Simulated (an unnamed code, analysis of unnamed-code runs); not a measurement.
**Can an added hole hop between V atoms in VP2O7 (P2_1)?**

Question: does an added hole stay on the V atom where it is started in VP2O7 (P2_1), and if so, how high is the barrier for a hop to another V site nearby? Model: a cell of 80 host atoms.

Method: plane-wave PAW DFT, PBEsol+U; relaxation of all atoms of a supercell at fixed charge in a uniform background; PAW set soft_1, in the unnamed code.

### 1. Starting point

The cell holds 80 atoms: 8 V, 16 P and 56 O. Cell: a = 12.316 Å, b = 10.774 Å, c = 12.316 Å, α = 131.2°, β = 99.6°, γ = 107.1°. It derives from VP2O7 (space group P2_1). Nearest the centre at fractional (0.626, 0.250, 0.376): O63 at 1.61 Å, O51 at 1.76 Å, P15 at 1.94 Å, O28 at 2.07 Å, O59 at 2.30 Å, O77 at 2.55 Å, V3 at 2.57 Å, V7 at 2.57 Å.

Hubbard terms: V d 4.0 eV. They were chosen, not fitted, to curb self-interaction in the shells named, the trial site's among them. The two sites are V7 and V3. The cell's shortest repeat is 9.6 Å. The host's moments were started ferromagnetic, high spin; both sites carry the same spin direction.

### 2. The cell without the carrier

The neutral cell is relaxed first, from small random displacements, so that bond lengths and moments with the carrier can be set beside those of a relaxed cell without it.

Contents of neutral.relax/input.yaml:

```yaml
crystal:
  lattice:
    - [-6.69621876, 7.95125053, 6.60479662]
    - [2.93641329, -7.95125053, 6.65077796]
    - [6.69621876, 7.95125053, -6.60479662]
  atoms:
    - { symbol: V, position: [0.137301, 0.03015, 0.894459], spin: 1.0 }
    - { symbol: V, position: [0.137301, 0.53015, 0.394459], spin: 1.0 }
    - { symbol: V, position: [0.637301, 0.03015, 0.394459], spin: 1.0 }
    - { symbol: V, position: [0.637301, 0.53015, 0.894459], spin: 1.0 }
    - { symbol: V, position: [0.11431, 0.46985, 0.857151], spin: 1.0 }
    - { symbol: V, position: [0.11431, 0.96985, 0.357151], spin: 1.0 }
    - { symbol: V, position: [0.61431, 0.46985, 0.357151], spin: 1.0 }
    - { symbol: V, position: [0.61431, 0.96985, 0.857151], spin: 1.0 }
    - { symbol: P, position: [0.168602, 0.171088, 0.235954] }
    - { symbol: P, position: [0.168602, 0.671088, 0.735954] }
    - { symbol: P, position: [0.668602, 0.171088, 0.735954] }
    - { symbol: P, position: [0.668602, 0.671088, 0.235954] }
    - { symbol: P, position: [0.163737, 0.449239, 0.104453] }
    - { symbol: P, position: [0.163737, 0.949239, 0.604453] }
    - { symbol: P, position: [0.663737, 0.449239, 0.604453] }
    - { symbol: P, position: [0.663737, 0.949239, 0.104453] }
    - { symbol: P, position: [0.314866, 0.328912, 0.747514] }
    - { symbol: P, position: [0.314866, 0.828912, 0.247514] }
    - { symbol: P, position: [0.814866, 0.328912, 0.247514] }
    - { symbol: P, position: [0.814866, 0.828912, 0.747514] }
    - { symbol: P, position: [0.405214, 0.050761, 0.964498] }
    - { symbol: P, position: [0.405214, 0.550761, 0.464498] }
    - { symbol: P, position: [0.905214, 0.050761, 0.464498] }
    - { symbol: P, position: [0.905214, 0.550761, 0.964498] }
    - { symbol: O, position: [0.097496, 0.47416, 0.207098] }
    - { symbol: O, position: [0.097496, 0.97416, 0.707098] }
    - { symbol: O, position: [0.597496, 0.47416, 0.707098] }
    - { symbol: O, position: [0.597496, 0.97416, 0.207098] }
    - { symbol: O, position: [0.461388, 0.475514, 0.849704] }
    - { symbol: O, position: [0.461388, 0.975514, 0.349704] }
    - { symbol: O, position: [0.961388, 0.475514, 0.349704] }
    - { symbol: O, position: [0.961388, 0.975514, 0.849704] }
    - { symbol: O, position: [0.086776, 0.260593, 0.258884] }
    - { symbol: O, position: [0.086776, 0.760593, 0.758884] }
    - { symbol: O, position: [0.586776, 0.260593, 0.758884] }
    - { symbol: O, position: [0.586776, 0.760593, 0.258884] }
    - { symbol: O, position: [0.317033, 0.342007, 0.389202] }
    - { symbol: O, position: [0.317033, 0.842007, 0.889202] }
    - { symbol: O, position: [0.817033, 0.342007, 0.889202] }
    - { symbol: O, position: [0.817033, 0.842007, 0.389202] }
    - { symbol: O, position: [0.174497, 0.075743, 0.076056] }
    - { symbol: O, position: [0.174497, 0.575743, 0.576056] }
    - { symbol: O, position: [0.674497, 0.075743, 0.576056] }
    - { symbol: O, position: [0.674497, 0.575743, 0.076056] }
    - { symbol: O, position: [0.297195, 0.157993, 0.725026] }
    - { symbol: O, position: [0.297195, 0.657993, 0.225026] }
    - { symbol: O, position: [0.797195, 0.157993, 0.225026] }
    - { symbol: O, position: [0.797195, 0.657993, 0.725026] }
    - { symbol: O, position: [0.206236, 0.30725, 0.048825] }
    - { symbol: O, position: [0.206236, 0.80725, 0.548825] }
    - { symbol: O, position: [0.706236, 0.30725, 0.548825] }
    - { symbol: O, position: [0.706236, 0.80725, 0.048825] }
    - { symbol: O, position: [0.482938, 0.02584, 0.873335] }
    - { symbol: O, position: [0.482938, 0.52584, 0.373335] }
    - { symbol: O, position: [0.982938, 0.02584, 0.373335] }
    - { symbol: O, position: [0.982938, 0.52584, 0.873335] }
    - { symbol: O, position: [0.250313, 0.424257, 0.848754] }
    - { symbol: O, position: [0.250313, 0.924257, 0.348754] }
    - { symbol: O, position: [0.750313, 0.424257, 0.348754] }
    - { symbol: O, position: [0.750313, 0.924257, 0.848754] }
    - { symbol: O, position: [0.076995, 0.398891, 0.961242] }
    - { symbol: O, position: [0.076995, 0.898891, 0.461242] }
    - { symbol: O, position: [0.576995, 0.398891, 0.461242] }
    - { symbol: O, position: [0.576995, 0.898891, 0.961242] }
    - { symbol: O, position: [0.12419, 0.024486, 0.235873] }
    - { symbol: O, position: [0.12419, 0.524486, 0.735873] }
    - { symbol: O, position: [0.62419, 0.024486, 0.735873] }
    - { symbol: O, position: [0.62419, 0.524486, 0.235873] }
    - { symbol: O, position: [0.31235, 0.101109, 0.928104] }
    - { symbol: O, position: [0.31235, 0.601109, 0.428104] }
    - { symbol: O, position: [0.81235, 0.101109, 0.428104] }
    - { symbol: O, position: [0.81235, 0.601109, 0.928104] }
    - { symbol: O, position: [0.24829, 0.239407, 0.576183] }
    - { symbol: O, position: [0.24829, 0.739407, 0.076183] }
    - { symbol: O, position: [0.74829, 0.239407, 0.076183] }
    - { symbol: O, position: [0.74829, 0.739407, 0.576183] }
    - { symbol: O, position: [0.491575, 0.19275, 0.148987] }
    - { symbol: O, position: [0.491575, 0.69275, 0.648987] }
    - { symbol: O, position: [0.991575, 0.19275, 0.648987] }
    - { symbol: O, position: [0.991575, 0.69275, 0.148987] }
basis:
  ecutwfc: 420
  xc_grid: 2
hamiltonian:
  xc: pbesol
  hubbard:
    sites: [{ species: V, l: d, u_eff: 4.0 }]
    projectors: ortho-atomic
  pseudopotentials: { kind: paw, paw: { folder: soft_1 }, xc_functional: pbe }
kpoints:
  mp_grid: { grid: [1, 1, 1] }
magnetization:
  spin_polarized: true
  initial_magnetization: 8
  spin_locking: { lock_magnetization: hard }
scf:
  occupations: { method: fermi_dirac, width: 0.01 }
  max_iter: 120
  lower_state_search: "off"
output:
  forces: true
relax:
  f_tol: 0.02
  max_steps: 70
  random_displacement: { amplitude: 0.04, seed: 7451 }
checkpoint:
  write: "../neutral.relax.run"
  compress: false
  write_wavefunctions: true
  write_every: 100000
```

Command:

```
$ dft run input.yaml --threads 32 --pin off --max-ram 84787MiB --backend cuda --events-out ev --progress --plain --runs-dir out --max-vram 78GiB
```

Numbers of over 12 decimals in the logs are rounded to 6 here.

Output:

```text
[... repeated set-up lines and file paths are left out, and long positions are rounded to six places ...]
Engine: dft, aarch64-unknown-linux-gnu
Pseudopotentials: kind: paw
Pseudopotential: V, paw, valence charge 13, recommended cutoff 420 eV (normal), soft_1/V.paw
Pseudopotential: P, paw, valence charge 5, recommended cutoff 420 eV (normal), soft_1/P.paw
Pseudopotential: O, paw, valence charge 6, recommended cutoff 420 eV (normal), soft_1/O.paw
Functional definition: PBEsol
  exchange = pbesol_x
  correlation = pbesol_c
[...]
Crystal: 80 atoms, lattice volume = 1016.639 Å³
Basis set: ecut = 420 eV, 19829 PW (Γ), exchange–correlation on 180×150×180 points (8 copies of the dense FFT grid, shifted against one another)
Bands: 344, of which v1, the nominal top of the filled ones, is band 260 counted from 1 (259 counted from 0)
Symmetry: 1 space group operations
k-points: 1
Non-local potential: V, projectors of the file, l = 0: 3, l = 1: 2, l = 2: 3, l = 3: 1
Non-local potential: P, projectors of the file, l = 0: 2, l = 1: 2, l = 2: 1
Non-local potential: O, projectors of the file, l = 0: 2, l = 1: 2, l = 2: 1
PAW form: soft (Blöchl's): semilocal exchange-correlation on the pseudo side does not see the compensation charge
PAW frozen core: V, regenerated for the run's functional, and the local potential with it (the file was generated under x = pbe(κ = 0.804, μ = 0.219515), c = pbe(β = 0.066725))
PAW frozen core: P, regenerated for the run's functional, and the local potential with it (the file was generated under x = pbe(κ = 0.804, μ = 0.219515), c = pbe(β = 0.066725))
[...]
--- Per-component energies (eV) ---
  E_band       = -4479.857852
  E_kinetic    = 13089.224025
  E_local      = -45181.995486  (includes V_loc(G=0)·N_el)
  E_nonlocal   = 4028.621583
  E_hartree    = 17520.263854
  E_xc         = -6051.754223
  E_vxc        = -7246.690246  (∫ρ·V_xc dr)
  E_hubbard    = 24.228339  (on-site DFT+U / exact-exchange correction)
  E_vhub       = 0.890808  (the Hubbard potential's part of the band-sum identity)
  E_paw        = -26258.326003  (= ΣΔE_a)
  E_vpaw       = -4210.496217  (= ΣTr[D̂ρ^β])
  E_aug_tail   = 0.053851  (compensation charges beyond the density's cutoff)
  E_ewald      = -23517.755641
  E_core_change = 3.911096  (= ΣΔE_core)
  E_smearing   = -0.000000  (= −TS)
  E_closure    = 0.000000  (closes the sum)
  Σ components = -66343.528606   (vs F -66343.528606, Δ=0.00e0)
--- Forces (eV/Å), atoms counted from 1 ---
  atom   1  V     -0.00256256    -0.01212500     0.01422352
  atom   2  V     -0.00294769    -0.01376062     0.01774208
  atom   3  V     -0.00781638    -0.01030013     0.01209526
  [... 3 atoms left out ...]
  [... 74 more lines of this table ...]
  max |Σ_I F_I| component: 2.74e-5 eV/Å
--- Band table (eV) ---
  k-point 0 ↑: bands = ["-62.0701", "-62.0682", "-62.0681", "-62.0679", "-62.0673", "-62.0666", "-62.0665", "-62.0665", "-36.2288", [... rest cut ...]
  k-point 0 ↓: bands = ["-61.0095", "-61.0076", "-61.0076", "-61.0075", "-61.0070", "-61.0063", "-61.0061", "-61.0060", "-35.7322", [... rest cut ...]
Occupation matrices written to <dir>
--- Relaxed structure (5 steps of the walk, 5 accepted, 0 SCFs on fresh bases) ---
  F+E_penalty+E_count = -66343.52860561 eV   max|allowed force component| = 1.783e-2 eV/Å
  atoms:
    - { symbol: V, position: [0.137230, 0.029898, 0.894231] }
    - { symbol: V, position: [0.137253, 0.529995, 0.394266] }
    - { symbol: V, position: [0.637045, 0.030037, 0.394118] }
    [... 3 atoms left out ...]
  [... 74 more lines of this table ...]
[key lines of the parts left out:]
SCF converged after 20 iterations
Magnetization: 8.0000 μB (264.0000 up, 256.0000 down)
Free energy (F): -66343.528606 eV
Fermi energy:    4.327097 (↑ 4.327097, ↓ 4.570582) eV
```

Run time: 10 s. Hardware: 1 × NVIDIA GB200 with 32 threads of Arm Neoverse V2, shared host; peak memory 1.4 GiB; 33 s of CPU time.

The largest displacement from an ideal site is 0.023 Å.

(Continued in part 2 of 3.)

[Logs are printed without paths, hosts, clocks, repeated set-up lines and the standing remarks that a program may print on its own settings, such as how far it seeks lower states.]

[Hosts, paths, dates, database ids (printed as entryN), source tags and the programs' standing remarks are cut or masked in the printed files.]
